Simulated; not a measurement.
# The gap of Rb2HfICl5 (vacancy-ordered double perovskite-derived) (I4mm): a ladder of methods and an error budget, part 2 of 2

Wanted: the gap of Rb2HfICl5 (vacancy-ordered double perovskite-derived) (I4mm) by functionals, hybrids and G0W0, carried to the basis limit, with what remains uncertain.

Density functionals, hybrids, G0W0, plane waves, PAW. Known limits of the many-body steps: not at the basis limit; no spin-orbit coupling.

So far. Step 3 (PBEsol bands): The gap is direct, at Γ. The relaxed cell has a = 7.139, c = 10.251 Å (conventional setting).

## Step 4: PBEsol+SOC

The many-body steps leave out spin-orbit coupling, so its effect is taken from a two-component run, with twice the bands.

This step: DFT, PBEsol with spin-orbit coupling, plane waves, PAW; PAW set soft_1.

The input, input.yaml:

```yaml
crystal:
  lattice:
    - [-3.5695507955, 3.5695507955, 5.1253855863]
    - [3.5695507955, -3.5695507955, 5.1253855863]
    - [3.5695507955, 3.5695507955, -5.1253855863]
  atoms:
    - { symbol: Rb, position: [0.7411232564, 0.2411232564, 0.5] }
    - { symbol: Rb, position: [0.2411232564, 0.7411232564, 0.5] }
    - { symbol: Hf, position: [-0.0081181097, -0.0081181097, 0.0] }
    - { symbol: Cl, position: [0.7602360957, 0.7602360957, 0.5193634575] }
    - { symbol: Cl, position: [0.7602360957, 0.2408726382, 0.0] }
    - { symbol: Cl, position: [0.2408726382, 0.7602360957, 0.0] }
    - { symbol: Cl, position: [0.2408726382, 0.2408726382, 0.4806365425] }
    - { symbol: I, position: [0.2685656026, 0.2685656026, 0.0] }
    - { symbol: Cl, position: [0.7550885266, 0.7550885266, 0.0] }
kpoints:
  mp_grid: { grid: [4, 4, 4] }
  band_path:
    path:
      - [0.0, 0.0, 0.0]
      - [0.0, 0.0, 0.5]
      - [0.25, 0.25, 0.25]
      - [0.0, 0.5, 0.0]
      - [0.5, 0.5, -0.5]
      - [0.375, 0.625, -0.375]
      - [-0.375, 0.375, 0.375]
      - [-0.25, 0.25, 0.5]
    npoints: 1
hamiltonian:
  xc: pbesol
  pseudopotentials: { kind: paw_fr, paw: { folder: soft_1 }, xc_functional: pbe }
scf:
  occupations: { method: fixed }
  n_extra_bands: 14
magnetization:
  noncollinear: true
  spin_orbit: true
output:
  eigenvalues: true
  forces: true
  stress: true
```

On the command line:

```sh
$ dft run input.yaml --threads 3 --pin off --max-ram 92160MiB --backend cuda --events-out ev --progress --plain --runs-dir out --devices 1 --max-vram 13GiB
```

Numbers of over 12 decimals in the logs are rounded to 6 here.

Output:

```text
[...]
GPUs: using 1 of 1 available (devices: 1).
[...]
non-collinear run that drives no moment, with spin-orbit: no starting moment large enough to seed its density (crystal.atoms[].spin), no starting occupations that ask for one, no magnetisation constraint and no magnetic field, so the semilocal B_xc is pinned to zero
[...]
k-point 0: bands = [... 92 lower, 4.5003, 4.5003, 4.7471, 4.7471, 7.2270, 7.2270, 7.3074, 7.3074, ... 10 higher]
  k-point 1: bands = [... 92 lower, 4.1088, 4.1492, 4.5268, 4.5317, 7.2926, 7.2988, 7.6086, 7.6246, ... 10 higher]
  k-point 2: bands = [... 92 lower, 3.7951, 3.7951, 4.4168, 4.4168, 7.3244, 7.3244, 7.9265, 7.9265, ... 10 higher]
  k-point 12: bands = [... 92 lower, 3.4836, 3.4836, 3.8175, 3.8175, 7.4602, 7.4602, 7.9060, 7.9060, ... 10 higher]
[key lines of the parts left out:]
SCF converged after 11 iterations
Magnetization: |M| = 0.0000 μB,  M = (+0.0000, +0.0000, +0.0000) μB
Free energy (F): -34807.944672 eV
Fermi energy:    4.747068 eV
P = ⅓ Tr σ = 1.2346 GPa (12.346 kbar)
```

Wall time 9.3 s (1 × NVIDIA H100 80GB HBM3 (shared by 6 runs) with 3 threads of AMD EPYC 7R13 (Zen 3), shared host); peak memory 1.3 GiB.

This step gave:

```
pressure             : 1.235 GPa
gap                  : 2.480 eV
valence top at       : Γ
conduction bottom at : Γ
least direct gap     : 2.480 eV
```

The gap stands −0.33 eV against PBEsol.

## Step 5: HSE06

The screened hybrid is the usual rung above semilocal functionals: a quarter of exact exchange, cut off beyond a few ångström.

This step: DFT, HSE06, plane waves, PAW; PAW set soft_1.

input.yaml, as its differences from that of step 4:

```diff
@@ -29,13 +29,8 @@
 hamiltonian:
-  xc: pbesol
-  pseudopotentials: { kind: paw_fr, paw: { folder: soft_1 }, xc_functional: pbe }
+  xc: hse06
+  pseudopotentials: { kind: paw, paw: { folder: soft_1 } }
 scf:
   occupations: { method: fixed }
-  n_extra_bands: 14
-magnetization:
-  noncollinear: true
-  spin_orbit: true
+  n_extra_bands: 7
 output:
   eigenvalues: true
-  forces: true
-  stress: true
```

Output:

```text
[...]
GPUs: using 1 of 1 available (devices: 1).
[...]
davidson cushion auto → on  (no smearing: the cushion is to keep the highest requested band from converging to the state above it; pin scf.eigensolver.cushion to override)
[...]
GPU FFT provider: cuFFT
GPU libraries: cuBLAS 13.8.2, cuFFT 12.4.0, cuSOLVER 12.3.4
Crystal: 9 atoms, lattice volume = 261.224 Å³
Basis set: ecut = 420 eV, 5061 PW (Γ)
[...]
E sigma→0 (E₀):  -35197.692232 eV
Fermi energy:    3.864137 eV
[...]
--- Band table (eV; the first three rows and the last of 13) ---
  k-point 0: bands = [... 44 lower, 2.5397, 3.4337, 3.8641, 3.8641, 7.8510, 7.8510, 8.0347, 9.5868, ... 3 higher]
  k-point 1: bands = [... 44 lower, 2.2340, 3.2333, 3.2979, 3.7730, 7.8736, 8.2251, 8.3529, 10.4249, ... 3 higher]
  k-point 2: bands = [... 44 lower, 2.1180, 2.6750, 3.0476, 3.6921, 7.8989, 8.5940, 8.6709, 10.0202, ... 3 higher]
  k-point 12: bands = [... 44 lower, 2.3059, 2.5232, 2.9218, 2.9218, 8.0653, 8.6150, 8.6150, 9.8418, ... 3 higher]
[key lines of the parts left out:]
Free energy (F): -35197.692232 eV
```

Wall time 50 s (1 × NVIDIA H100 80GB HBM3 (shared by 6 runs) with 3 threads); peak memory 1.6 GiB.

Numbers from this step:

| Property | Result |
| --- | --- |
| gap | 3.987 eV |
| valence top at | Γ |
| conduction bottom at | Γ |
| least direct gap | 3.987 eV |

The gap stands +1.18 eV against PBEsol.

## Step 6: G0W0, 4×4×4 mesh, 332 empty bands, screening to 68 eV, PAW set soft_1 files

Now the one-shot GW correction: screening in the RPA, then the self-energy of the levels asked for. This step takes PAW set soft_1 files.

This step: G0W0 on PBEsol, plane waves, PAW; PAW set soft_1.

input.yaml, as its differences from that of step 5:

```diff
@@ -17,20 +17,12 @@
   mp_grid: { grid: [4, 4, 4] }
-  band_path:
-    path:
-      - [0.0, 0.0, 0.0]
-      - [0.0, 0.0, 0.5]
-      - [0.25, 0.25, 0.25]
-      - [0.0, 0.5, 0.0]
-      - [0.5, 0.5, -0.5]
-      - [0.375, 0.625, -0.375]
-      - [-0.375, 0.375, 0.375]
-      - [-0.25, 0.25, 0.5]
-    npoints: 1
 hamiltonian:
-  xc: hse06
-  pseudopotentials: { kind: paw, paw: { folder: soft_1 } }
+  xc: pbesol
+  pseudopotentials: { kind: paw, paw: { folder: soft_1 }, xc_functional: pbe }
 scf:
   occupations: { method: fixed }
-  n_extra_bands: 7
-output:
-  eigenvalues: true
+gw:
+  n_empty_bands: 332
+  ecut_chi: 68
+  qp_bands: [v3, c3]
+  qp_kpoints: band_edges
+  screening: { model: contour_deformation }
```

Output:

```text
GPUs: using 1 of 1 available (devices: 1).
[...]
GPU FFT provider: cuFFT
GPU libraries: cuBLAS 13.8.2, cuFFT 12.4.0, cuSOLVER 12.3.4
Crystal: 9 atoms, lattice volume = 261.224 Å³
Basis set: ecut = 420 eV, 5061 PW (Γ)
Bands: 58, of which v1, the nominal top of the filled ones, is band 48 counted from 1 (47 counted from 0)
Symmetry: 8 space group operations
[...]
k-points: 13 of 64 (time reversal used)
[...]
1    47      3.9363   -18.2323     2.2033   -15.0699  0.7855     2.9598     2.9773  root
[...]
12    48      3.5519   -17.2915     2.1478   -14.1509  0.7806     2.5358     2.5591  root
    12    49      7.4749   -10.1615    -4.2001   -15.6890  0.7964     8.8318     8.8023  root
    12    50      8.0215   -11.5952    -4.3397   -17.2906  0.7791     9.4165     9.3772  root
    12    51      8.0215   -11.5952    -4.3397   -17.2906  0.7791     9.4165     9.3772  root
[key lines of the parts left out:]
SCF converged after 11 iterations
Free energy (F): -34785.697393 eV
Fermi energy:    4.490147 eV
```

The job ended after 42 s (1 × NVIDIA H100 80GB HBM3 (shared by 6 runs) with 3 threads; peak memory 1.9 GiB).

This step gave:

| Item | Value |
| --- | --- |
| bands summed | 380 |
| RPA ε∞ on this mesh (eigenvalues) | 3.185, 3.185, 3.395 |
| plane waves in the screening matrix | 331 |
| G0W0 gap on the mesh | 4.989 eV |
| k of the valence top | 0, 0, 0 |
| k of the conduction bottom | 0, 0, 0 |
| starting gap on the mesh | 2.809 eV |
| least direct G0W0 gap on the computed points | 4.989 eV |

The gap on the mesh goes from 2.81 eV to 4.99 eV, a correction of +2.18 eV. Between the two edge states, bare exchange in place of the xc potential would open the gap by 8.35 eV, and correlation takes back 6.17 eV.

## Step 7: G0W0, 4×4×4 mesh, 1314 empty bands, screening to 170 eV, PAW set soft_1 files

Another rung: the empty bands reach about as high as the screening cutoff, so the two stay in balance.

input.yaml, as its differences from that of step 6:

```diff
@@ -23,4 +23,4 @@
 gw:
-  n_empty_bands: 332
-  ecut_chi: 68
+  n_empty_bands: 1314
+  ecut_chi: 170.0
   qp_bands: [v3, c3]
```

Output:

```text
GPUs: using 1 of 1 available (devices: 1).
[...]
GPU FFT provider: cuFFT
GPU libraries: cuBLAS 13.8.2, cuFFT 12.4.0, cuSOLVER 12.3.4
Crystal: 9 atoms, lattice volume = 261.224 Å³
Basis set: ecut = 420 eV, 5061 PW (Γ)
Bands: 58, of which v1, the nominal top of the filled ones, is band 48 counted from 1 (47 counted from 0)
Symmetry: 8 space group operations
[...]
k-points: 13 of 64 (time reversal used)
[...]
GPU buffer pool allocated for 125000 grid points (all kernels)
[...]
SCF iter   1: F=—  HF=-34799.032615 eV  |F-HF|=—  |Δ(HF+E_count)|=         —  Δρ=1.02e-1  dr2=8.38e1  ethr=3.10e-3  ⟨swp⟩=4.0  Hψ=2645  notcnv=0  defer=94
[...]
SCF iter  11: F=-34785.697393 eV  HF=-34785.697393 eV  |F-HF|=1.08e-9  |Δ(HF+E_count)|=   4.28e-7  Δρ=4.08e-6  dr2=8.80e-8  ethr=1.04e-10  ⟨swp⟩=17.8  Hψ=4333  notcnv=0
SCF 1 converged in 11 iterations: F = -34785.697393 eV  dr2 = 8.80e-8
[...]
G₀W₀ screening: q 1/13
[... further progress lines ...]
[...]
SCF converged after 11 iterations
Free energy (F): -34785.697393 eV
[...]
Internal energy: -34785.697393 eV  (E = F + TS)
E sigma→0 (E₀):  -34785.697393 eV
Fermi energy:    4.490147 eV
[...]
--- Band table (eV; the first three rows and the last of 13) ---
  k-point 0: bands = [... 44 lower, 3.4109, 4.1035, 4.4901, 4.4901, 7.2990, 7.2990, 7.4586, 8.9418, ... 6 higher]
  k-point 1: bands = [... 44 lower, 3.1165, 3.9068, 3.9363, 4.4031, 7.3149, 7.6566, 7.7633, 9.7694, ... 6 higher]
  k-point 2: bands = [... 44 lower, 3.0033, 3.3187, 3.7419, 4.3275, 7.3337, 7.9988, 8.0604, 9.4671, ... 6 higher]
  k-point 12: bands = [... 44 lower, 2.9972, 3.3932, 3.5519, 3.5519, 7.4749, 8.0215, 8.0215, 9.3106, ... 6 higher]
[...]
0    46      4.1035   -19.5902     1.7184   -16.5484  0.7873     2.7526     2.7801  root
     0    47      4.4901   -18.7339     1.6885   -15.7076  0.7871     3.1210     3.1523  root
     0    48      4.4901   -18.7339     1.6885   -15.7076  0.7871     3.1210     3.1523  root
     0    49      7.2990   -10.1945    -4.3776   -15.5172  0.7914     8.2577     8.2440  root
     0    50      7.2990   -10.1945    -4.3776   -15.5172  0.7914     8.2577     8.2440  root
     0    51      7.4586   -10.1994    -4.4228   -15.6131  0.7930     8.4647     8.4495  root
     1    46      3.9068   -19.1620     1.7526   -16.0813  0.7853     2.5487     2.5787  root
     1    47      3.9363   -18.2323     1.8198   -15.0699  0.7814     2.5554     2.5937  root
     1    48      4.4031   -18.6833     1.7272   -15.6187  0.7857     3.0337     3.0658  root
     1    49      7.3149   -10.2036    -4.4282   -15.5852  0.7907     8.2823     8.2682  root
     1    50      7.6566   -10.9177    -4.5197   -16.3954  0.7831     8.6305     8.6145  root
     1    51      7.7633   -10.9431    -4.5519   -16.5045  0.7850     8.7904     8.7728  root
     2    46      3.3187   -17.0621     1.9436   -13.7768  0.7725     1.9238     1.9769  root
     2    47      3.7419   -19.3488     1.8475   -16.1538  0.7837     2.3629     2.3945  root
     2    48      4.3275   -18.6649     1.7661   -15.5599  0.7843     2.9557     2.9886  root
     2    49      7.3337   -10.2368    -4.4786   -15.6769  0.7897     8.3098     8.2951  root
     2    50      7.9988   -11.5286    -4.7152   -17.2299  0.7738     9.0041     8.9848  root
     2    51      8.0604   -11.6309    -4.7182   -17.3875  0.7765     9.1193     9.0988  root
     3    46      3.7549   -18.9426     1.8248   -15.7763  0.7832     2.3800     2.4134  root
     3    47      4.2742   -18.7792     1.7166   -15.7320  0.7858     2.9119     2.9435  root
     3    48      4.2973   -18.5183     1.7268   -15.4512  0.7852     2.9234     2.9570  root
     3    49      7.4452   -10.4176    -4.4482   -15.8181  0.7889     8.4120     8.3974  root
     3    50      7.4793   -10.5058    -4.4514   -15.9092  0.7875     8.4459     8.4311  root
     3    51      7.6121   -10.5423    -4.4947   -16.0346  0.7890     8.6260     8.6096  root
[...]
11    50      7.7586   -10.8540    -4.5916   -16.4599  0.7851     8.7907     8.7728  root
    11    51      8.0090   -11.5532    -4.7156   -17.2531  0.7737     9.0128     8.9934  root
    12    46      3.3932   -21.1410     2.6752   -16.9863  0.7640     1.8708     1.9137  root
    12    47      3.5519   -17.2915     1.8033   -14.1509  0.7778     2.1676     2.2145  root
    12    48      3.5519   -17.2915     1.8033   -14.1509  0.7778     2.1676     2.2145  root
    12    49      7.4749   -10.1615    -4.5216   -15.6890  0.7920     8.4969     8.4807  root
    12    50      8.0215   -11.5952    -4.7137   -17.2906  0.7734     9.0224     9.0032  root
    12    51      8.0215   -11.5952    -4.7137   -17.2906  0.7734     9.0224     9.0032  root
```

Run time: 3.3 min. Hardware: 1 × NVIDIA H100 80GB HBM3 (shared by 6 runs) with 3 threads; peak memory 6.4 GiB; 5.4 min of CPU time.

This step gave:

- bands summed: 1362
- RPA ε∞ on this mesh (eigenvalues): 3.178, 3.178, 3.388
- plane waves in the screening matrix: 1331
- q-points in the mesh: 64
- G0W0 gap on the mesh: 5.092 eV
- k of the valence top: 0, 0, 0
- k of the conduction bottom: 0, 0, 0
- starting gap on the mesh: 2.809 eV
- Z at the valence top: 0.7871
- Z at the conduction bottom: 0.7914
- least direct G0W0 gap on the computed points: 5.092 eV

Against the run with 4×4×4 mesh, 332 empty bands, screening to 68 eV, PAW set soft_1 files, the gap moves by +0.10 eV.

Limits: finite bands, cutoff and mesh; no spin-orbit coupling. v1 is the top filled band, c1 the lowest empty one. Levels before and after the correction, in eV, zero at the valence-band top of each column:

|  | conduction bottom | valence top |
| --- | --- | --- |
| Kohn-Sham | 2.81 | 0.00 |
| G0W0 | 5.09 | 0.00 |

```
             level  occupation  energy (eV)
Kohn-Sham     Γ v3           2       -0.387
Kohn-Sham  Γ v2-v1           2        0.000
Kohn-Sham  Γ c1-c2           0        2.809
Kohn-Sham     Γ c3           0        2.968
     G0W0     Γ v3           2       -0.372
     G0W0  Γ v2-v1           2        0.000
     G0W0  Γ c1-c2           0        5.092
     G0W0     Γ c3           0        5.297
```

The parts of the quasiparticle energy at the two band edges (eV; QP = start + Σx + Σc − Vxc):

| run | edge | start | Σx | Σc | Vxc | Z | QP |
| --- | --- | --- | --- | --- | --- | --- | --- |
| 380 bands | valence top | 4.49 | -18.73 | 2.11 | -15.71 | 0.79 | 3.57 |
| 380 bands | conduction bottom | 7.30 | -10.19 | -4.06 | -15.52 | 0.80 | 8.56 |
| 1362 bands | valence top | 4.49 | -18.73 | 1.69 | -15.71 | 0.79 | 3.15 |
| 1362 bands | conduction bottom | 7.30 | -10.19 | -4.38 | -15.52 | 0.79 | 8.24 |

## Step 8: The ladder

Times are wall times on 1 × NVIDIA H100 80GB HBM3 (shared by 6 runs) with 3 threads of AMD EPYC 7R13 (Zen 3), shared host, good to a factor of about two. G0W0 rows are gaps on the mesh, lowered by the amount that the mesh misses the start's edges, a rough step that assumes the same correction there.

| level | gap (eV) | least direct gap (eV) | time |
| --- | --- | --- | --- |
| PBEsol | 2.81 | 2.81 | 6.4 s |
| PBEsol+SOC | 2.48 | 2.48 | 9.3 s |
| HSE06 | 3.99 | 3.99 | 50 s |
| G0W0@PBEsol (332 empty bands) | 4.99 | - | 42 s |
| G0W0@PBEsol (1314 empty bands) | 5.09 | - | 3.3 min |

## Step 9: Adding up the best estimate

```
                                                                   term      eV  running total (eV)
                                             G0W0 on the mesh, top rung   5.092               5.092
to the limit, by a line in one over the bands through the two top rungs  +0.040               5.132
                                         spin-orbit change, from PBEsol  −0.329               4.803
```

## Step 10: Summary of results

- PBEsol gap: 2.81 eV, direct
- HSE06: 3.99 eV
- G0W0, top rung on the mesh: 5.09 eV
- best estimate, G0W0@PBEsol with spin-orbit change: 4.80 eV
- GW settings of the top rung: 4×4×4 mesh, 1314 empty bands, screening to 170 eV, PAW set soft_1 files
- known limits: one-shot GW, static lattice; one k mesh, untested

The best estimate for G0W0@PBEsol is 4.80 eV, direct on the mesh, against 2.48 eV at the start (both with spin-orbit coupling). The limit rests on the two highest rungs, unchecked by another pair. Among the functionals HSE06 comes nearest: −1.14 eV from the estimate without its spin-orbit term (5.13 eV). All runs took 5.5 min, 72 % of it in G0W0.

[Paths, hosts, dates, memory and timing lines, banners, echoed tables and standing remarks are left out of the program output.]

[Logs are printed without paths, hosts, clocks, repeated set-up lines and the standing remarks that a program may print on its own settings, such as how far it seeks lower states.]

[Runs of the session that timed out or met a known fault of the program may be left out.]

[Cells called generated may have been cut or substituted from an entry of the Crystallography Open Database or the Materials Project.]

[Hosts, paths, dates, database ids (printed as entryN), source tags and the programs' standing remarks are cut or masked in the printed files.]
